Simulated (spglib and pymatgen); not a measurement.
**TmGaAg in C2/m**

```cif
data_Ag4Ga4Tm4
_chemical_formula_sum 'Tm4 Ga4 Ag4'
_space_group_name_H-M_alt 'C2/m'
_space_group_IT_number 12
_space_group_name_Hall '-C 2y'
_cell_length_a 10.38225
_cell_length_b 4.45901
_cell_length_c 7.00832
_cell_angle_alpha 90.000
_cell_angle_beta 131.738
_cell_angle_gamma 90.000
loop_
_atom_site_label
_atom_site_type_symbol
_atom_site_symmetry_multiplicity
_atom_site_Wyckoff_symbol
_atom_site_fract_x
_atom_site_fract_y
_atom_site_fract_z
_atom_site_occupancy
Tm1 Tm 4 i 0.03394 0.50000 0.28998 1
Ga1 Ga 4 i 0.15826 0.00000 0.11924 1
Ag1 Ag 4 i 0.17307 0.00000 0.71964 1
```

Q: What layers does a cut along (001) meet, and what is the surface unit cell?

A: Surface mesh 4.459 Å × 5.650 Å, angle 113.2°, area 23.15 Å². The stacking repeats (up to a lateral shift) every 5.230 Å. Layers (atoms within 0.1 Å grouped), per mesh:

```json
[
 {"layer": "1", "height (Å)": "0.03", "atoms": "Tm Ag", "gap to next (Å)": "0.87"},
 {"layer": "2", "height (Å)": "0.89", "atoms": "Ga", "gap to next (Å)": "1.25"},
 {"layer": "3", "height (Å)": "2.14", "atoms": "Ga", "gap to next (Å)": "0.87"},
 {"layer": "4", "height (Å)": "3.01", "atoms": "Ag Tm", "gap to next (Å)": "2.25"}
]
```

Structure: Materials Project mp-1216629, relaxed with DFT. (spglib and pymatgen; tolerance 0.01 Å.)
